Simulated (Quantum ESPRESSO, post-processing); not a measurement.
# Complex bands of LiMgF3 (cubic perovskite type) under compression and tension, part 2 of 2

Wanted: energy, gap and decay constants of LiMgF3 (cubic perovskite type) over a range of lattice constants.

Quantum ESPRESSO 7.5; plane-wave DFT, PBE, GBRV ultrasoft pseudopotentials.

So far. Step 6 (Ground state, a = 3.925 Å): The run needed 9 iterations to bring the estimated error under 1e-09 Ry.

The structure was built from a prototype and need not be the compound's stable phase.

## Step 9: Complex band structure, a = 4.043 Å (continued)

K across = (0, 0) in the cell's reciprocal vectors; values within 0.0025 1/Å of each other count once, columns are sorted by size at each energy, a dash where no further value was kept. Im kz of the slowest decaying states against energy, zero at the highest filled level of the SCF mesh:

| energy (eV) | decay 1 (Å⁻¹) | decay 2 (Å⁻¹) | decay 3 (Å⁻¹) |
| --- | --- | --- | --- |
| -1.05 | 0.217 | 0.585 | 0.962 |
| -0.70 | 0.885 | 0.981 | 1.73 |
| -0.35 | 0.145 | 0.283 | 0.478 |
| 0.00 | 0.305 | 0.524 | 0.66 |
| 0.35 | 0.385 | 0.65 | 0.753 |
| 0.70 | 0.437 | 0.739 | 0.812 |
| 1.05 | 0.473 | 0.808 | 0.854 |
| 1.40 | 0.496 | 0.864 | 0.885 |
| 1.75 | 0.51 | 0.908 | 0.911 |
| 2.10 | 0.517 | 0.925 | 0.95 |
| 2.45 | 0.517 | 0.937 | 0.985 |
| 2.80 | 0.51 | 0.947 | 1.01 |
| 3.15 | 0.496 | 0.953 | 1.00 |
| 3.50 | 0.476 | 0.956 | 0.996 |
| 3.85 | 0.447 | 0.958 | 0.989 |
| 4.55 | 0.359 | 0.955 | 0.972 |
| 4.90 | 0.29 | 0.951 | 0.962 |
| 5.25 | 0.18 | 0.946 | 0.952 |
| 5.60 | 0.939 | 1.16 | 1.24 |
| 5.95 | 0.927 | 0.93 | 1.17 |
| 6.30 | 0.914 | 0.921 | 1.18 |
| 6.65 | 0.899 | 0.91 | 1.18 |
| 7.00 | 0.883 | 0.898 | 1.15 |
| 7.35 | 0.866 | 0.884 | 1.13 |
| 7.70 | 0.847 | 0.869 | 1.10 |
| 8.05 | 0.034 | 0.826 | 0.853 |
| 8.40 | 0.804 | 0.835 | 1.03 |
| 8.75 | 0.78 | 0.816 | 0.989 |
| 9.10 | 0.753 | 0.796 | 0.947 |
| 9.45 | 0.724 | 0.773 | 0.9 |

## Step 10: Ground state, a = 4.161 Å

a4.scf.in

```
&control
  prefix = 'a4.scf'
  outdir = './out'
  pseudo_dir = './pseudo'
  calculation = 'scf'
  tprnfor = .true.
/
&system
  ibrav = 0
  nat = 5
  ntyp = 3
  ecutwfc = 40
  ecutrho = 200
  occupations = 'fixed'
  nbnd = 21
/
&electrons
  conv_thr = 1e-09
  mixing_beta = 0.6
  electron_maxstep = 120
/
ATOMIC_SPECIES
  Li  6.9400  li_pbe_v1.4.uspp.F.UPF
  F   18.9984  f_pbe_v1.4.uspp.F.UPF
  Mg  24.3050  mg_pbe_v1.4.uspp.F.UPF
CELL_PARAMETERS angstrom
  4.16100000000000 0.00000000000000 0.00000000000000
  0.00000000000000 4.16100000000000 0.00000000000000
  0.00000000000000 0.00000000000000 4.16100000000000
ATOMIC_POSITIONS crystal
  Li  0.000000000000 0.000000000000 0.000000000000
  F   0.500000000000 0.500000000000 0.000000000000
  Mg  0.500000000000 0.500000000000 0.500000000000
  F   0.500000000000 0.000000000000 0.500000000000
  F   0.000000000000 0.500000000000 0.500000000000
K_POINTS automatic
  6 6 6 0 0 0
```

Started as:

```bash
$ OMP_NUM_THREADS=1 mpirun -n 2 pw.x -nk 2 -in a4.scf.in > a4.scf.out
```

Wall time 6 s (2 MPI ranks of Intel Xeon Platinum 8375C at 2.90GHz (Ice Lake), shared host); peak memory 0.23 GiB; 12 s of CPU time.

This step gave:

- free energy: -3895.0315 eV
- valence top, on the run's zero: -0.5469 eV
- conduction bottom, on the run's zero: 4.576 eV
- gap by band count: 5.123 eV

## Step 11: Complex band structure, a = 4.161 Å

a4.cbs.in

```
&inputcond
  outdir = './out'
  prefixl = 'a4.scf'
  band_file = 'a4.cbs'
  ikind = 0
  ewind = 4.0
  epsproj = 1e-05
  nz1 = 7
  energy0 = 9.45
  denergy = -0.35
/
3
  0.00000000 0.00000000 1.00000000
  0.50000000 0.00000000 1.00000000
  0.50000000 0.50000000 1.00000000
31
```

Started as:

```bash
$ OMP_NUM_THREADS=1 mpirun -n 2 pwcond.x -in a4.cbs.in > a4.cbs.out
```

Run time: 75 s. Hardware: 2 MPI ranks; peak memory 0.16 GiB; 2.5 min of CPU time.

This step gave:

| Property | Result |
| --- | --- |
| peak of the smallest κ at the zone centre | 0.505 Å⁻¹ |
| peak of the smallest κ at (1/2, 0) | 0.706 Å⁻¹ |

K across = (0, 0) in the cell's reciprocal vectors; values within 0.0025 1/Å of each other count once, columns are sorted by size at each energy, a dash where no further value was kept. The Im kz of the slowest decaying states by energy, zero at the highest filled level of the SCF mesh:

| energy (eV) | decay 1 (Å⁻¹) | decay 2 (Å⁻¹) | decay 3 (Å⁻¹) |
| --- | --- | --- | --- |
| -1.05 | 0.302 | 0.66 | 0.937 |
| -0.70 | 0.326 | 0.959 | 1.73 |
| -0.35 | 0.12 | 0.241 | 0.427 |
| 0.00 | 0.3 | 0.522 | 0.651 |
| 0.35 | 0.383 | 0.657 | 0.752 |
| 0.70 | 0.435 | 0.751 | 0.815 |
| 1.05 | 0.469 | 0.823 | 0.858 |
| 1.40 | 0.49 | 0.88 | 0.888 |
| 1.75 | 0.501 | 0.911 | 0.928 |
| 2.10 | 0.505 | 0.928 | 0.969 |
| 2.45 | 0.501 | 0.94 | 0.993 |
| 2.80 | 0.49 | 0.948 | 0.988 |
| 3.15 | 0.471 | 0.954 | 0.981 |
| 3.50 | 0.444 | 0.957 | 0.974 |
| 3.85 | 0.408 | 0.957 | 0.965 |
| 4.20 | 0.36 | 0.955 | 1.13 |
| 4.55 | 0.292 | 0.944 | 0.953 |
| 4.90 | 0.188 | 0.932 | 0.948 |
| 5.25 | 0.919 | 0.941 | 1.17 |
| 5.60 | 0.905 | 0.933 | 1.19 |
| 5.95 | 0.889 | 0.924 | 1.2 |
| 6.30 | 0.873 | 0.913 | 1.18 |
| 6.65 | 0.854 | 0.901 | 1.16 |
| 7.00 | 0.834 | 0.887 | 1.13 |
| 7.35 | 0.813 | 0.872 | 1.10 |
| 7.70 | 0.021 | 0.789 | 0.856 |
| 8.05 | 0.763 | 0.838 | 1.03 |
| 8.40 | 0.735 | 0.819 | 0.993 |
| 8.75 | 0.703 | 0.798 | 0.951 |
| 9.10 | 0.668 | 0.775 | 0.904 |
| 9.45 | 0.628 | 0.75 | 0.852 |

## Step 12: The series side by side

Energy, gap and decay by lattice constant:

| a (Å) | energy over the lowest (eV a cell) | gap on the mesh (eV) | slowest κ at mid-gap (1/Å) | at k across | peak of κ at the zone centre (1/Å) |
| --- | --- | --- | --- | --- | --- |
| 3.690 | 0.483 | 6.62 | 0.560 | the zone centre | 0.564 |
| 3.807 | 0.103 | 6.19 | 0.543 | the zone centre | 0.547 |
| 3.925 | 0.000 | 5.80 | 0.526 | the zone centre | 0.532 |
| 4.043 | 0.110 | 5.45 | 0.512 | the zone centre | 0.517 |
| 4.161 | 0.377 | 5.12 | 0.497 | the zone centre | 0.505 |

## Step 13: A check by hand

Through 10 Å of barrier T ∝ exp(−2κd) is exp(−20 × 0.560) = 1.4e-05 at a = 3.690 Å and exp(−20 × 0.497) = 4.8e-05 at 4.161 Å, interfaces aside.

## Step 14: Summary of results

| Item | Value |
| --- | --- |
| lattice constant of least energy | 3.917 Å |
| at a = 3.690 Å: gap, slowest decay at mid-gap | 6.62 eV, 0.560 1/Å |
| at a = 3.807 Å: gap, slowest decay at mid-gap | 6.19 eV, 0.543 1/Å |
| at a = 3.925 Å: gap, slowest decay at mid-gap | 5.80 eV, 0.526 1/Å |
| at a = 4.043 Å: gap, slowest decay at mid-gap | 5.45 eV, 0.512 1/Å |
| at a = 4.161 Å: gap, slowest decay at mid-gap | 5.12 eV, 0.497 1/Å |

What this shows: At a = 3.925 Å, the point nearest the energy minimum, the gap is 5.80 eV and the slowest state decays with κ = 0.526 1/Å at mid-gap (PBE, GBRV ultrasoft). A third-order Birch-Murnaghan fit puts the least energy at a = 3.917 Å. As the lattice grows from 3.69 to 4.16 Å the gap falls (6.62 to 5.12 eV) and the slowest decay at mid-gap falls (0.560 to 0.497 1/Å). Of the three points across the current, the slowest decay belongs to the zone centre throughout. In a two-band model κ at mid-gap is 0.5123 √(m* E_g/4) with m* in electron masses; the values here ask for m* of 0.72 to 0.74, while κ/E_g runs from 0.085 to 0.097 1/(Å eV). κ at mid-gap is interpolated between grid points. Where the gap is indirect this mass is a fitting number, not a band mass. The cubic structure is imposed; its stability was not tested, and many such compounds tilt or take other structures. Only three points across the current were solved, and the gap is that of the SCF mesh. A semilocal gap is too small, and so are decay constants deep inside it.

[Logs are printed without paths, hosts, clocks, repeated set-up lines and the standing remarks that a program may print on its own settings, such as how far it seeks lower states.]

[Hosts, paths, dates, database ids (printed as entryN), source tags and the programs' standing remarks are cut or masked in the printed files.]

[Maps of the electrostatic potential energy from the unnamed code leave out the sawtooth potential of an applied field or a dipole correction, so their vacuum need not be flat; planar profiles and work functions include it.]
